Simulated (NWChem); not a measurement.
Molecule: C2H5FSi; SMILES C=C(F)[SiH3]

```xyz
9

C     -1.1672    -1.3010     0.0000
C     -0.0634    -0.5542     0.0000
F      1.1430    -1.1522     0.0000
Si     0.0269     1.3312     0.0000
H     -2.1499    -0.8275     0.0000
H     -1.1080    -2.3933     0.0000
H     -1.3653     1.8659     0.0000
H      0.7597     1.7989    -1.2129
H      0.7597     1.7989     1.2129
```
Atoms are numbered in this order, from 1.

All runs: NWChem. Geometry optimised at PBE0/def2-SVP; all other runs use it. 

| quantity | level | value |
|---|---|---|
| vertical ionisation energy, ΔSCF (eV) | PBE/def2-SVP | ? |
| isotropic polarisability (bohr³), static | PBE0/def2-SVPD | 54.7 |
| dipole in solution (D) in n-hexane | PBE0/def2-SVP, SMD | ? |
| vertical, lowest excitation, singlet (eV) | PBE0/def2-SVPD, TDA | 6.95 |
| dipole (D) | PBE0/def2-SVP | ? |
| highest harmonic frequency (cm⁻¹) | PBE0/def2-SVP | 3293 |

Fill in the missing entries.


- vertical ionisation energy, ΔSCF (eV), value: 9.78
- dipole in solution (D) in n-hexane, value: 1.42
- dipole (D), value: 1.26
